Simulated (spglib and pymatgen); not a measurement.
## EuMg3: a form to analyse

Space group Fm-3m (No. 225); a = 7.492 Å, b = 7.492 Å, c = 7.492 Å, α = 90.00°, β = 90.00°, γ = 90.00°

```csv
atom,site,symmetry,x,y,z
Eu,4a,m-3m,0.0000,0.0000,0.0000
Mg,4b,m-3m,0.5000,0.5000,0.5000
Mg,8c,-43m,0.2500,0.2500,0.2500
```

Q: Which reflections appear in the electron diffraction pattern down [110]?

A: one of each Friedel pair, out to 0.65 1/Å (kinematic intensities, thin crystal, no double diffraction; above 0.5 % of the strongest):

| hkl | g (1/Å) | d (Å) | I (%) |
|---|---|---|---|
| 1 -1 1 | 0.231 | 4.326 | 24 |
| 1 -1 -1 | 0.231 | 4.326 | 24 |
| 002 | 0.267 | 3.746 | 20 |
| 2 -2 0 | 0.378 | 2.649 | 100 |
| 1 -1 3 | 0.443 | 2.259 | 11 |
| 1 -1 -3 | 0.443 | 2.259 | 11 |
| 2 -2 2 | 0.462 | 2.163 | 11 |
| 2 -2 -2 | 0.462 | 2.163 | 11 |
| 004 | 0.534 | 1.873 | 51 |
| 3 -3 1 | 0.582 | 1.719 | 7.4 |
| 3 -3 -1 | 0.582 | 1.719 | 7.4 |
| 2 -2 4 | 0.654 | 1.529 | 33 |
| 2 -2 -4 | 0.654 | 1.529 | 33 |

The structure is the DFT-relaxed one (GGA, GGA+U or r2SCAN) of Materials Project entry mp-1184300. Analysis: spglib and pymatgen, 0.01 Å.
